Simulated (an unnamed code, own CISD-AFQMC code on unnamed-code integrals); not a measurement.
H3BN, SMILES `[BH-]N` (lower singlet) (charge -1, multiplicity 1). This singlet lies 1.18 eV below the relaxed triplet at the level frozen-core CCSD(T)/aug-cc-pVTZ // PBE0-D3(BJ)/def2-TZVPD (unnamed code).

Cartesian coordinates (Å):
SMILES: [BH-]N
```xyz
5

B      0.8257    -0.6184     0.0481
N     -0.4751    -0.0436    -0.0003
H      1.6414     0.3102    -0.0095
H     -0.6860     0.9553    -0.0671
H     -1.3060    -0.6034     0.0288
```
Charge -1, spin multiplicity 1.

Frozen-core energies in aug-cc-pVDZ from the unnamed code at a geometry from PBE0-D3(BJ)/def2-TZVPD; the HF reference has <S^2> = 0.00 (restricted, and unstable towards unrestricted orbitals) and the T1 diagnostic is 0.030.

```csv
level,energy (Ha)
HF,-80.81070
MP2,-81.10116
CCSD,-81.12705
```

Q: Estimate the energies of CCSD(T), CCSDT, phaseless AFQMC, CISD trial (own CISD-AFQMC code on the unnamed code integrals; ±0.34 mHa) and CCSDT(Q), and give each level's difference from CCSDT(Q).

A: 
| level | energy (Ha) | difference from CCSDT(Q) (mHa) |
|---|---|---|
| MP2 | -81.10116 | 39.86 |
| CCSD | -81.12705 | 13.97 |
| CCSD(T) | -81.13916 | 1.86 |
| CCSDT | -81.14005 | 0.97 |
| phaseless AFQMC, CISD trial (own CISD-AFQMC code on the unnamed code integrals; ±0.34 mHa) | -81.14060 | 0.42 |
| CCSDT(Q) | -81.14103 | 0.00 |
